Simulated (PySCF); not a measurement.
Gas-phase reaction: SiH₂ClNH₂ → SiH₂Cl + N + H₂

Computed with PySCF and rigid-rotor harmonic-oscillator thermochemistry at 1 bar. † marks an energy on the PBE0/def2-TZVP geometry and frequencies; other levels use their own. MP2 and CCSD(T) freeze the core. 6-31G* has spherical d functions here. Open shells (unrestricted): SiH₂Cl (multiplicity 2), N (multiplicity 4); the rest are closed-shell singlets. B3LYP is the form with VWN-RPA correlation. SiH₂ClNH₂, SiH₂Cl: computed as isolated molecules; such fragments, hydroxides, amides, oligomers or adducts are transient or little studied in the gas. MP2 isn't extrapolated to the basis-set limit; its ΔH°(298 K) is 688.5 kJ in def2-SVP and 740.0 kJ in def2-TZVPP. CCSD(T) isn't extrapolated to the basis-set limit; its ΔH°(298 K) is 658.7 kJ in def2-SVP and 706.2 kJ in def2-TZVPP. The harmonic model lacks anharmonicity and excited electronic states, which grow with temperature; levels with a mode under 35 cm⁻¹ are left out. Internal rotation in SiH₂ClNH₂ is treated as a harmonic vibration of one conformer, which makes the entropy rough.

| level | ΔE electronic, kJ | ΔH°(298 K), kJ | ΔS°(298 K), J/K | ΔG°(1800 K), kJ |
|---|---|---|---|---|
| B3LYP/6-31G* | 734 | 696 | 253 | 228 |
| CCSD(T)/def2-TZVPP† | 744 | 706 | 252 | 241 |
| HF/6-31G* | 461 | 420 | 253 | -50 |
| HF/def2-TZVP† | 485 | 448 | 252 | -18 |
| MP2/def2-SVP† | 726 | 689 | 252 | 223 |
| MP2/def2-TZVPP† | 778 | 740 | 252 | 274 |
| PBE/def2-TZVP† | 794 | 756 | 252 | 290 |
| r2SCAN/def2-TZVP† | 754 | 716 | 252 | 251 |
| ωB97M-V/def2-TZVP† | 789 | 751 | 252 | 286 |
| ωB97X-V/def2-TZVP† | 788 | 750 | 252 | 285 |
ΔH° is lowest at HF/6-31G* and highest at PBE/def2-TZVP†. No reference value is set beside these.
